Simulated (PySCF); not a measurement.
Gas-phase reaction: BH₃ + BCl₂ + H = 2 BH₂Cl

Method: PySCF energies (xtb for GFN2) plus ideal-gas RRHO corrections (1 bar). † marks an energy on the PBE0/def2-TZVP geometry and frequencies; other levels use their own. MP2 freezes the core. 6-31G* has spherical d functions here. Open shells (unrestricted): BCl₂ (multiplicity 2), H (multiplicity 2); the rest are closed-shell singlets. GFN2 has no spin-polarisation term. BH₂Cl: computed as isolated molecules; such fragments, hydroxides, amides, oligomers or adducts are transient or little studied in the gas. MP2 isn't extrapolated to the basis-set limit.

| level | ΔH°(298 K), kJ |
|---|---|
| BLYP/def2-TZVP† | … |
| GFN2-xTB | -533 |
| HF/6-31G* | -362 |
| HF/def2-TZVP† | … |
| M06-2X/def2-TZVP† | -441 |
| MP2/def2-SVP† | -422 |
| PBE/def2-SVP | -427 |
| PBE/def2-TZVP† | … |
| PBE0/def2-QZVP† | -430 |
| PBE0/def2-TZVP | … |

Question: Complete the blanks.

Answer: 
- BLYP/def2-TZVP†, ΔH°(298 K), kJ: -434
- HF/def2-TZVP†, ΔH°(298 K), kJ: -358
- PBE/def2-TZVP†, ΔH°(298 K), kJ: -426
- PBE0/def2-TZVP, ΔH°(298 K), kJ: -429
